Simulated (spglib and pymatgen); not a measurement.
# Rb3Cu2Cl7 in Ccce

Space group Ccce, origin choice 1 (No. 68); a = 7.154 Å, b = 24.964 Å, c = 7.164 Å, α = 90.00°, β = 90.00°, γ = 90.00°

```json
[
 {"atom": "Rb", "site": "8f", "symmetry": ".2.", "x": "0.0000", "y": "0.3208", "z": "0.0000"},
 {"atom": "Rb", "site": "4b", "symmetry": "222", "x": "0.5000", "y": "0.5000", "z": "0.5000"},
 {"atom": "Cu", "site": "8f", "symmetry": ".2.", "x": "0.0000", "y": "0.0942", "z": "0.0000"},
 {"atom": "Cl", "site": "16i", "symmetry": "1", "x": "0.2206", "y": "0.0916", "z": "0.2206"},
 {"atom": "Cl", "site": "8f", "symmetry": ".2.", "x": "0.0000", "y": "0.1887", "z": "0.0000"},
 {"atom": "Cl", "site": "4a", "symmetry": "222", "x": "0.0000", "y": "0.0000", "z": "0.0000"}
]
```

Question: Describe the stacking of atomic layers parallel to (110) and the surface mesh of an ideal cut.

Answer: Surface mesh 7.164 Å × 12.984 Å, angle 90.0°, area 93.02 Å². The stacking repeats (up to a lateral shift) every 6.878 Å. Layers (atoms within 0.1 Å grouped), per mesh:

```
layer  height (Å)   atoms  formal charge  gap to next (Å)
-----  ----------  ------  -------------  ---------------
1            0.02  Cl2 Rb             -1             0.39
2            0.41      Cl             -1             0.24
3            0.65      Cu             +2             0.65
4            1.30   Cl Rb              0             0.65
5            1.95      Cu             +2             0.24
6            2.19      Cl             -1             0.39
7            2.57  Rb Cl2             -1             0.89
8            3.46  Cl2 Rb             -1             0.39
9            3.85      Cl             -1             0.24
10           4.09      Cu             +2             0.65
11           4.74   Cl Rb              0             0.65
12           5.38      Cu             +2             0.24
13           5.62      Cl             -1             0.39
14           6.01  Rb Cl2             -1             0.89
```

With formal charges Rb +1, Cu +2, Cl -1: the layers are charged, but a repeat unit that starts at layer 1 has no dipole, Tasker type II (non-polar for that cut).

Structure: Materials Project mp-27804, relaxed with DFT. By spglib and pymatgen, symprec 0.01 Å.
